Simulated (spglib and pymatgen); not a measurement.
```cif
data_Ga6Ho2
_chemical_formula_sum 'Ho2 Ga6'
_space_group_name_H-M_alt 'P63/mmc'
_space_group_IT_number 194
_space_group_name_Hall '-P 6c 2c'
_cell_length_a 6.22579
_cell_length_b 6.22579
_cell_length_c 4.47947
_cell_angle_alpha 90.000
_cell_angle_beta 90.000
_cell_angle_gamma 120.000
loop_
_atom_site_label
_atom_site_type_symbol
_atom_site_symmetry_multiplicity
_atom_site_Wyckoff_symbol
_atom_site_fract_x
_atom_site_fract_y
_atom_site_fract_z
_atom_site_occupancy
Ho1 Ho 2 d 0.66667 0.33333 0.25000 1
Ga1 Ga 6 h 0.14602 0.29204 0.25000 1
```

### Question
Decompose the zone-centre vibrations into irreducible representations and say which are IR or Raman active.

### Answer
Point group 6/mmm, 8 atoms in the primitive cell, 24 modes. Γ = A1g + A2g + 2B1g + E1g + 3E2g + 2A2u + B1u + B2u + 3E1u + E2u. Acoustic: A2u + E1u. IR active: A2u + 2E1u. Raman active: A1g + E1g + 3E2g. Silent: A2g + 2B1g + B1u + B2u + E2u. (Labels as in phonopy's character tables, standard setting.)

Coordinates from mp-982557 of the Materials Project (computed, not measured). (spglib and pymatgen; tolerance 0.01 Å.)
